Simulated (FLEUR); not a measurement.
# Collinear magnetic orders of Cu/1 ML Fe on Cu(001), 2 substrate layers with FLEUR, part 2 of 2

Aim: find out whether Cu/1 ML Fe on Cu(001), 2 substrate layers carries moments, and which collinear order costs least.

FLEUR MaX-R8.1; PBEsol; all-electron FLAPW film, Dirac cores, scalar-relativistic bands.

So far, largest spin moment in the muffin-tin sphere (μB): step 2 (start 1: ferro +) 2.62; step 3 (run 2 (antiferro q=(1/2,1/2,0) +-)) 2.39; step 4 (run 3 (antiferro q=(0,1/2,0) +-)) 2.50.

## Step 6: Another try

A slip in the input shows what the program catches and what it lets pass.

inp.xml reads:

```
<?xml version="1.0" encoding="UTF-8" standalone="no"?>
<fleurInput fleurInputVersion="0.39">
   <comment>
      FeCu3
   </comment>
   <calculationSetup>
      <cutoffs Kmax="3.6" Gmax="10.8" GmaxXC="10.8" numbands="0"/>
      <scfLoop itmax="100" minDistance="0.00002" maxIterBroyd="15" imix="Anderson" alpha="0.03" precondParam="0.0" spinf="2.0" sdNocoIR="T"/>
      <coreElectrons ctail="T" frcor="F" kcrel="0" coretail_lmax="0"/>
      <xcFunctional name="PBEs" relativisticCorrections="F"/>
      <magnetism jspins="2"/>
      <soc l_soc="F" theta="0.0" phi="0.0" spav="F"/>
      <expertModes spex="0" secvar="F"/>
      <geometryOptimization l_f="F" forcealpha="1.0" forcemix="BFGS" epsdisp="0.00001" epsforce="0.00001"/>
      <ldaU l_linMix="F" mixParam="0.05" spinf="1.0"/>
   </calculationSetup>
   <cell>
      <bzIntegration valenceElectrons="49.0" mode="hist" fermiSmearingEnergy="0.07349864">
         <kPointListSelection listName="default-1"/>
         <xi:include xmlns:xi="http://www.w3.org/2001/XInclude" href="kpts.xml"> </xi:include>
      </bzIntegration>
      <xi:include xmlns:xi="http://www.w3.org/2001/XInclude" href="sym.xml"> </xi:include>
      <filmLattice scale="1.0" dVac="15.51" dTilda="18.01">
         <bravaisMatrixFilm>
            <row-1>    4.8305009121673983     0.0000000000000000</row-1>
            <row-2>    0.0000000000000000     4.8305009121673983</row-2>
         </bravaisMatrixFilm>
         <vacuumEnergyParameters vacuum="1" spinUp="-.25" spinDown="-.25"/>
         <vacuumEnergyParameters vacuum="2" spinUp="-.25" spinDown="-.25"/>
      </filmLattice>
   </cell>
   <atomSpecies>
      <species name="Copper (Cu)" element="Cu" atomicNumber="29">
         <mtSphere radius="2.28" gridPoints="753" logIncrement="0.016"/>
         <atomicCutoffs lmax="8" lnonsphr="6"/>
         <electronConfig flipSpins="F">
            <coreConfig>(1s1/2) (2s1/2) (2p1/2) (2p3/2) (3s1/2) (3p1/2) (3p3/2)</coreConfig>
            <valenceConfig>(4s1/2) (3d3/2) (3d5/2)</valenceConfig>
            <stateOccupation state="(4s1/2)" spinUp="0.500000" spinDown="0.500000"/>
         </electronConfig>
         <energyParameters s="4" p="4" d="3" f="4"/>
      </species>
      <species name="Iron (Fe) 2.801" element="Fe" atomicNumber="26">
         <mtSphere radius="2.28" gridPoints="753" logIncrement="0.016"/>
         <atomicCutoffs lmax="8" lnonsphr="6"/>
         <electronConfig flipSpins="F">
            <coreConfig>(1s1/2) (2s1/2) (2p1/2) (2p3/2)</coreConfig>
            <valenceConfig>(3s1/2) (3p1/2) (3p3/2) (4s1/2) (3d3/2) (3d5/2)</valenceConfig>
            <stateOccupation state="(3d3/2)" spinUp="1.4005" spinDown="0.9995"/>
            <stateOccupation state="(3d5/2)" spinUp="3.0" spinDown="0.6"/>
         </electronConfig>
         <energyParameters s="4" p="4" d="3" f="4"/>
         <lo type="SCLO" l="0" n="3" eDeriv="0"/>
         <lo type="SCLO" l="1" n="3" eDeriv="0"/>
      </species>
   </atomSpecies>
   <atomGroups>
      <atomGroup species="Copper (Cu)">
         <filmPos label="                   1">.0000000000 .0000000000 -5.0750017578</filmPos>
         <force calculate="T" relaxXYZ="TTT"/>
      </atomGroup>
      <atomGroup species="Copper (Cu)">
         <filmPos label="                   2">1.000/2.000 1.000/2.000 -1.6593196287</filmPos>
         <force calculate="T" relaxXYZ="TTT"/>
      </atomGroup>
      <atomGroup species="Iron (Fe) 2.801">
         <filmPos label="                   3">.0000000000 .0000000000 1.7078227615</filmPos>
         <force calculate="T" relaxXYZ="TTT"/>
      </atomGroup>
      <atomGroup species="Copper (Cu)">
         <filmPos label="                   4">1.000/2.000 1.000/2.000 5.0750017578</filmPos>
         <force calculate="T" relaxXYZ="TTT"/>
      </atomGroup>
   </atomGroups>
   <output dos="F" band="F" slice="F">
      <bandDOS minEnergy="-.5*Htr" maxEnergy="0.5*Htr" sigma="0.015" storeEVData="T"/>
      <plotting iplot="0" polar="F">
         <plot TwoD="T" vec1="  1.0  0.0  0.0" vec2="  0.0  1.0  0.0" vec3="  0.0  0.0  1.0" zero="  0.0  0.0 -0.5" file="plot"/>
      </plotting>
      <moessbauerParams electricFieldGradient="F" isomerShift="F" coreHyperfine="F" valenceHyperfine="F"/>
   </output>
</fleurInput>
```

crystal.txt reads:

```
FeCu3
&input film=T cartesian=F /
2.55619100000  0.00000000000  0.00000000000
0.00000000000  2.55619100000  0.00000000000
0.00000000000  0.00000000000  1.00000000000
1.8897261246
1.0 1.0 1.0

4
29 0.00000000000  0.00000000000  -5.07500175775
29 0.50000000000  0.50000000000  -1.65931962865
26 0.00000000000  0.00000000000  1.70782276148 : 2.801
29 0.50000000000  0.50000000000  5.07500175775

&kpt div1=10 div2=10 div3=1 gamma=T /
```

Command:

```bash
OMP_NUM_THREADS=1 inpgen -f crystal.txt > inpgen.log  # inp.xml is then edited as shown
OMP_NUM_THREADS=1 mpirun -n 4 fleur_MPI > fleur.log
```

It took 93 s on 4 MPI ranks of Arm Neoverse V1, shared host; peak memory 0.33 GiB; 6.2 min of CPU time.

The run converged, but its input is faulty, so its numbers are not to be trusted.

The fault in the input: a smearing of electronvolts.

The two runs compared:

```csv
quantity,this run,first run,difference
largest moment (μB),0,2.6235,-2.62
magnetization (μB),0,2.7198,-2.72
free energy (eV),-169620.80,-169599.51,-21.3
```

The two runs differ clearly in the largest moment: 0 μB against 2.62 μB.

So wide a smearing fills both spins alike and melts the moments; a tenth of an eV or less is usual.

## Step 7: Energies of the orders

Free energies are divided by the number of seeded atoms, so that cells of unlike size compare. Wavevectors q in the names are fractions of the primitive cell's reciprocal vectors.

Orders:

| start | final state | typed order kept | energy over the lowest (meV a seeded atom) | largest sphere moment (μB) | net moment (μB a primitive cell) | mesh matched | CPU time (s) |
| --- | --- | --- | --- | --- | --- | --- | --- |
| ferro + | ferromagnetic | yes | 0 | 2.624 | 2.72 | yes | 361.3 |
| antiferro q=(1/2,1/2,0) +- | antiferromagnetic | yes | 367.2 | 2.392 | 0 | yes | 1643 |
| antiferro q=(0,1/2,0) +- | antiferromagnetic | yes | 222.9 | 2.497 | 0 | yes | 1594 |
| no spin polarisation | non-magnetic | - | 638.4 | 0 | 0 | yes | 176.5 |

## Step 8: Results

```
lowest state found                 : ferromagnetic (typed ferro +)
largest site spin moment           : 2.62 μB
next finished state                : antiferromagnetic, 223 meV a seeded atom higher
energy gained by spin polarisation : 638 meV a seeded atom
```

The lowest state found is ferromagnetic, reached from the start ferro +, with moments up to 2.62 μB. The next finished state costs 223 meV a seeded atom. Only 4 starts were tried; other patterns of signs, canted and longer-period orders were not. A substrate of 2 unrelaxed layers is a model; thickness and relaxation can move these numbers.

[Logs and program files are shortened in this print: banners, set-up blocks, solver, clock and traceback lines can be left out without a mark of their own.]

[Logs are printed without paths, hosts, clocks, repeated set-up lines and the standing remarks that a program may print on its own settings, such as how far it seeks lower states.]

[Hosts, paths, dates, database ids (printed as entryN), source tags and the programs' standing remarks are cut or masked in the printed files.]

[Where a cell is said to come from a database of computed structures, the database is the Materials Project.]
